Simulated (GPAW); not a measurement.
GPAW 25.7.0, DFT, PBE, plane waves, PAW datasets of gpaw-data 1.0.1: Li5SbO5 (from the phase in space group 12, mp-29364) (Li5O5Sb), 11 atoms. Basis and mesh were picked for this test and aren't claimed converged.

```json
{
  "cell": "5.22, 5.22, 5.78 Å; 107.4, 107.4, 45.1°",
  "task": "scf",
  "mode.name": "pw",
  "mode.ecut": "500 eV",
  "xc": "PBE",
  "k mesh": "4×4×4",
  "kpts.gamma": "true",
  "occupations.name": "fermi-dirac",
  "occupations.width": "0.02 eV",
  "convergence.density (electrons an electron)": "1e-05",
  "maxiter": "150",
  "parallel.kpt": "2",
  "parallel.band": "1",
  "parallel.domain": "1",
  "parallel.sl_auto": "false",
  "parallel.augment_grids": "true",
  "eigensolver.name": "dav (default)",
  "eigensolver.niter": "2 (default)",
  "mixer.method": "separate (default)",
  "convergence.eigenstates (eV² an electron)": "4e-08 (default)",
  "convergence.energy (eV an electron)": "0.0005 (default)",
  "k-points after symmetry": "24",
  "bands": "34",
  "electrons": "50",
  "plane_waves": "2697",
  "coarse_grid": "27*27*30",
  "symmetry_operations": "4"
}
```

Settings of this run: mixer.backend = pulay, mixer.beta = 0.05, mixer.nmaxold = 5, mixer.weight = 50; 2 ranks.

```
iteration  energy (eV)  log10 change of eigenstates  log10 change of density
---------  -----------  ---------------------------  -----------------------
2           -63.435008                        -0.45                    -0.83
3           -58.564236                        -0.43                    -0.88
4           -58.424195                        -0.68                    -1.18
5           -58.299107                        -1.70                    -1.34
6           -58.293965                        -3.04                    -1.71
7           -58.296048                        -2.11                    -1.76
8           -58.274764                        -2.18                    -1.71
9           -58.265391                        -3.04                    -2.30
10          -58.263669                        -3.44                    -2.39
11          -58.261612                        -4.00                    -2.66
12          -58.261628                        -5.08                    -2.94
13          -58.261789                        -4.79                    -2.97
14          -58.261709                        -5.19                    -3.23
15          -58.261694                        -5.98                    -3.40
16          -58.261730                        -5.77                    -3.46
17          -58.261703                        -6.02                    -3.43
18          -58.261686                        -6.68                    -3.55
19          -58.261678                        -6.64                    -3.61
20          -58.261683                        -5.82                    -3.67
21          -58.261682                        -6.42                    -4.00
22          -58.261681                        -7.63                    -4.26
23          -58.261681                        -7.61                    -4.38
24          -58.261680                        -7.55                    -4.44
25          -58.261680                        -8.03                    -4.64
26          -58.261680                        -8.57                    -4.67
27          -58.261680                        -8.91                    -4.72
28          -58.261680                        -8.76                    -4.76
29          -58.261680                        -8.71                    -4.93
30          -58.261680                        -9.39                    -5.10
```

It converged after 30 SCF iterations.

### Question
The cycle is slow. Which setting should be changed?

### Answer
This is not unique; one that fits is mixer.beta = 0.2 (15 SCF iterations), all else kept. The other changes of this size gave: mixer.beta = 0.1 (21); mixer.backend = fft (29); mixer.backend = broyden (39). The first change moves the result by: energy under 0.001 meV/atom, forces (largest component) 1.3 meV/Å. Counts are of single runs.
